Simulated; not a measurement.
DFT, r2SCAN, plane waves, the program's default PAW files: La, long cell, atoms displaced (from the phase in space group 229, mp-10023) (La10), 10 atoms. Basis and mesh were picked for this test and aren't claimed converged.

* **cell**: 3.68, 3.68, 36.79 Å; 109.5, 109.5, 109.5°
* **distance to the nearest atom**: 3.59 to 3.67 Å
* **task**: single point
* **k mesh**: 6×6×1
* **hamiltonian.xc**: r2scan
* **kind of files**: paw
* **scf.occupations.method**: fermi_dirac
* **scf.occupations.width**: 0.1 eV
* **scf.initial_density.chi_scale**: 0.1
* **output.forces**: true
* **binding of workers (--pin)**: off
* **k-point pools (--kpoint-pools)**: 1
* **memory maximum (--max-ram)**: 8GiB
* **accuracy**: medium (default)
* **basis.precision**: auto (default)
* **basis.xc_grid**: 4 (default)
* **scf.eigensolver.kind**: auto (default)
* **scf.convergence.dr2_threshold**: 3.83194e-07 (default)
* **scf.lower_state_search**: light (default)
* **k-points after symmetry**: 20
* **bands at the start**: 66
* **electrons**: 110
* **plane waves at Γ**: 9721
* **cutoff (eV)**: 500
* **FFT grid**: 27×27×270
* **symmetry operations**: 1

Settings of this run: scf.mixing.algorithm = auto, scf.mixing.preconditioner = none; 4 threads.

| iteration | dr2 (eV) | Hψ |
|---|---|---|
| 1 | 3.73e0 | 14513 |
| 2 | 1.18e3 | 13601 |
| 3 | 1.61e2 | 9714 |
| 4 | 3.15e1 | 5129 |
| 5 | 2.44e1 | 3384 |
| 6 | 2.56e2 | 6036 |
| 7 | 1.21e0 | 3497 |
| 8 | 7.91e-1 | 3365 |
| 9 | 8.37e-1 | 3228 |
| 10 | 1.76e-1 | 2025 |
| 11 | 7.84e-1 | 2243 |
| 12 | 4.07e-1 | 2308 |
| 13 | 1.16e1 | 3414 |
| 14 | 2.29e0 | 2892 |
| … | … | … |
| 21 | 3.28e-2 | 1540 |
| 22 | 4.32e-3 | 1569 |
| 23 | 4.22e-4 | 1540 |
| 24 | 2.59e-3 | 1540 |
| 25 | 1.10e-2 | 1540 |
| 26 | 2.57e-4 | 1540 |
| 27 | 1.17e-4 | 1540 |
| 28 | 6.96e-5 | 1540 |
| … | … | … |
| 34 | 1.97e-5 | 1541 |
| 35 | 1.88e-5 | 1540 |
| 36 | 1.78e-5 | 1540 |
| 37 | 5.46e-6 | 1540 |
| 38 | 3.10e-6 | 1540 |
| 39 | 9.30e-7 | 1540 |
| 40 | 4.02e-7 | 1543 |
| 41 | 2.32e-7 | 4037 |

It converged after 41 SCF iterations.

The cycle is slow. Which setting should be changed?

This is not unique; one that fits is scf.mixing.preconditioner = ldos (9 SCF iterations) or scf.mixing.preconditioner = kerker_dos (10 SCF iterations) or scf.mixing.preconditioner = auto (default) (12 SCF iterations) or scf.mixing.preconditioner = kerker (12 SCF iterations), all else kept. The other changes of this size gave: scf.mixing.preconditioner = local_kerker (27); scf.mixing.algorithm = broyden (61). In that run the program took: scf.mixing.algorithm MSR1, scf.eigensolver.kind band_cg, --slots 4. The first change moves the result by: energy under 0.001 meV/atom, forces (largest component) 0.16 meV/Å. Counts are of single runs.

Keys are those of the program.
